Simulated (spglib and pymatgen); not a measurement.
```
CELL_PARAMETERS angstrom
      0.00000     7.72802     9.84502
      4.44726     0.00000     9.84502
      4.44726     7.72802     0.00000
ATOMIC_POSITIONS crystal
  Ba 0.37590 0.37590 0.62410
  Ba 0.62410 0.62410 0.37590
  Ba 0.87410 0.87410 0.62590
  Ba 0.62590 0.62590 0.87410
  Ba 0.12284 0.12284 0.87716
  Ba 0.87716 0.87716 0.12284
  Ba 0.12716 0.12716 0.37284
  Ba 0.37284 0.37284 0.12716
  Li 0.66788 0.33212 0.66788
  Li 0.33212 0.66788 0.33212
  Li 0.58212 0.91788 0.58212
  Li 0.91788 0.58212 0.91788
  Ge 0.15897 0.83323 0.67819
  Ge 0.83323 0.15897 0.32961
  Ge 0.32961 0.67819 0.83323
  Ge 0.67819 0.32961 0.15897
  Ge 0.09103 0.41677 0.57181
  Ge 0.41677 0.09103 0.92039
  Ge 0.92039 0.57181 0.41677
  Ge 0.57181 0.92039 0.09103
  Ge 0.08701 0.41299 0.08701
  Ge 0.41299 0.08701 0.41299
  Ge 0.16299 0.83701 0.16299
  Ge 0.83701 0.16299 0.83701
```

Question: Find the space group, the conventional cell and the occupied Wyckoff positions.

Answer: Orthorhombic, point group mmm, Pearson symbol oF96; the primitive cell holds 24 atoms. Sites, in one of the equivalent choices of origin:

Space group Fddd, origin choice 1 (No. 70); a = 8.895 Å, b = 15.456 Å, c = 19.690 Å, α = β = γ = 90.00°

```json
[
 {"atom": "Ba", "site": "16g", "symmetry": "..2", "x": "0.0000", "y": "0.0000", "z": "0.3759"},
 {"atom": "Ba", "site": "16g", "symmetry": "..2", "x": "0.0000", "y": "0.0000", "z": "0.1228"},
 {"atom": "Li", "site": "16f", "symmetry": ".2.", "x": "0.0000", "y": "0.3321", "z": "0.0000"},
 {"atom": "Ge", "site": "32h", "symmetry": "1", "x": "0.0057", "y": "0.1686", "z": "0.2539"},
 {"atom": "Ge", "site": "16f", "symmetry": ".2.", "x": "0.0000", "y": "0.1630", "z": "0.0000"}
]
```

The structure is the DFT-relaxed one (GGA, GGA+U or r2SCAN) of Materials Project entry mp-17491. Analysis: spglib and pymatgen, 0.01 Å.
